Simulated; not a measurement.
CH₄GeO₂, SMILES O=[CH][GeH2][OH].

Geometry optimised at B3LYP-D3(BJ)/def2-SVP. The structure was generated by enumeration, and PubChem lists no compound with its InChIKey, so it may never have been made. The values are those of a single conformer.

Two levels are set side by side: PBE/def2-SVPD and CAM-B3LYP/def2-SVPD. Energy differences of separate SCF runs at the same geometry; the states with an electron removed or added have multiplicity 2 and 2. Differences are taken from unrounded values.

| quantity | CAM-B3LYP | PBE | PBE minus CAM-B3LYP |
|---|---|---|---|
| vertical ionisation energy (eV) | 9.61 | 9.09 | -0.51 |
| vertical singlet–triplet gap (eV) | 2.61 | 2.49 | -0.12 |
